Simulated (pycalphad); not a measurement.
All values are pycalphad results on the COST 507 light-alloy database (1999) (1 atm), not direct measurements. These are 1990s assessments: newer ones move some temperatures and phases. Kinetics are ignored, which matters at the lower temperatures.

**Question.** How does the equilibrium phase assembly of Zr-5.55Sn (at.%) change on cooling from 2000 K to 500 K?

**Answer.** 
| T (K) | phases above | phases below |
|---|---|---|
| 1982.2 | bcc + liquid | bcc |
| 1382.2 | bcc | bcc + SNZR4 |
| 1254.0 | bcc + SNZR4 | bcc + hcp |
| 1243.2 | bcc + hcp | hcp |
| 1234.0 | hcp | hcp + SNZR4 |
Changes were sought between steps of 75 K, so a narrower field can be missed. At the top of the range, 2000 K, the alloy is not yet fully liquid: it holds bcc + liquid.

Database names, with the compositions (at.%) that they take in these runs: SNZR4: Zr 80 Sn 20.
